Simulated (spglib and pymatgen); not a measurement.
**Er2(B2Rh3)3: one structure**

```
Er2(B2Rh3)3
1.0
    5.55166     0.00000     0.00000
   -2.77583     4.80788     0.00000
    0.00000     0.00000     8.52525
Er B Rh
2 6 9
Direct
  0.00000   0.00000   0.70535
  0.00000   0.00000   0.29465
  0.33333   0.66667   0.00000
  0.66667   0.33333   0.00000
  0.33333   0.66667   0.66770
  0.66667   0.33333   0.33230
  0.66667   0.33333   0.66770
  0.33333   0.66667   0.33230
  0.50000   0.00000   0.83564
  0.50000   0.00000   0.16436
  0.50000   0.50000   0.83564
  0.50000   0.50000   0.16436
  0.00000   0.50000   0.83564
  0.00000   0.50000   0.16436
  0.50000   0.00000   0.50000
  0.50000   0.50000   0.50000
  0.00000   0.50000   0.50000
```

**Question.** Give the reciprocal lattice vectors (with 2π) and the volume of the Brillouin zone.

**Answer.** rows in 1/Å:
```
1.1318  0.6534  0.0000
0.0000  1.3069  0.0000
0.0000  0.0000  0.7370
```

Zone volume 1.090 Å⁻³.

**Question.** Reduce the Γ-centred 9×9×5 Monkhorst–Pack mesh by symmetry and time reversal: how many points are left?

**Answer.** 36 of 405.

Coordinates from mp-1225103 of the Materials Project (computed, not measured). Worked out with spglib and pymatgen to 0.01 Å.
